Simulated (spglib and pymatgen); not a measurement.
Nb₅Si₃B in P6₃/mcm

Space group P6₃/mcm (No. 193); a = b = 7.6533 Å, c = 5.2967 Å, α = β = 90.00°, γ = 120.00°

| atom | site | symmetry | x | y | z |
|---|---|---|---|---|---|
| Nb | 4d | 3.2 | 0.3333 | 0.6667 | 0.0000 |
| Nb | 6g | m2m | 0.2473 | 0.2473 | 0.7500 |
| Si | 6g | m2m | 0.4018 | 0.4018 | 0.2500 |
| B | 2b | -3.m | 0.0000 | 0.0000 | 0.0000 |

Do the factor-group analysis of the Γ-point phonons.

Point group 6/mmm, 18 atoms in the primitive cell, 54 modes. Γ = 2A1g + 3A2g + B1g + 2B2g + 3E1g + 5E2g + 4A2u + 4B1u + 2B2u + 6E1u + 4E2u. Acoustic: A2u + E1u. IR active: 3A2u + 5E1u. Raman active: 2A1g + 3E1g + 5E2g. Silent: 3A2g + B1g + 2B2g + 4B1u + 2B2u + 4E2u. (Labels as in phonopy's character tables, standard setting.)

Structure: Materials Project mp-1106165, relaxed with DFT. By spglib and pymatgen, symprec 0.01 Å.
